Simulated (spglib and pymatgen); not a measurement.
Film: SmGeRh, Pnma (No. 62), a = 7.1142 Å, b = 4.4484 Å, c = 7.3925 Å, α = β = γ = 90.00°.

Substrate: Ge, Fd-3m, origin choice 1 (No. 227), a = b = c = 5.6749 Å, α = β = γ = 90.00°; face (110).

**Question.** Find a small coincidence cell for low-index faces of SmGeRh on Ge (110), and its misfit.

**Answer.** One answer among several that fit: lattice matching after Zur and McGill, cells up to 250 Å², about 3 % in length and 1 % in angle, strain as put on the film; geometry alone, chemistry at the interface ignored.

| film face | film meshes | substrate meshes | area (Å²) | side 1 (Å) | side 2 (Å) | angle (°) | strain 1 (%) | strain 2 (%) |
|---|---|---|---|---|---|---|---|---|
| (100) | none | – | – | – | – | – | – | – |
| (010) | 4 | 9 | 204.9 | 6.95 | 29.49 | 90.0 | -2.3 | -0.3 |
| (001) | none | – | – | – | – | – | – | – |
| (110) | none | – | – | – | – | – | – | – |

Ge: Structure: Materials Project mp-32, relaxed with DFT.

Structure: Materials Project mp-1103463, relaxed with DFT. Worked out with spglib and pymatgen to 0.01 Å.
